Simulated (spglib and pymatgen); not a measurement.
```cif
data_F8Mn4
_chemical_formula_sum 'Mn4 F8'
_space_group_name_H-M_alt 'Pbcn'
_space_group_IT_number 60
_space_group_name_Hall '-P 2n 2ab'
_cell_length_a 4.93776
_cell_length_b 5.80697
_cell_length_c 5.36183
_cell_angle_alpha 90.000
_cell_angle_beta 90.000
_cell_angle_gamma 90.000
loop_
_atom_site_label
_atom_site_type_symbol
_atom_site_symmetry_multiplicity
_atom_site_Wyckoff_symbol
_atom_site_fract_x
_atom_site_fract_y
_atom_site_fract_z
_atom_site_occupancy
Mn1 Mn 4 c 0.00000 0.32876 0.25000 1
F1 F 8 d 0.27057 0.10475 0.42207 1
```

Do the factor-group analysis of the Γ-point phonons.

Point group mmm, 12 atoms in the primitive cell, 36 modes. Γ = 4Ag + 5B1g + 4B2g + 5B3g + 4Au + 5B1u + 4B2u + 5B3u. Acoustic: B1u + B2u + B3u. IR active: 4B1u + 3B2u + 4B3u. Raman active: 4Ag + 5B1g + 4B2g + 5B3g. Silent: 4Au. (Labels as in phonopy's character tables, standard setting.)

Coordinates from mp-556585 of the Materials Project (computed, not measured). (spglib and pymatgen; tolerance 0.01 Å.)
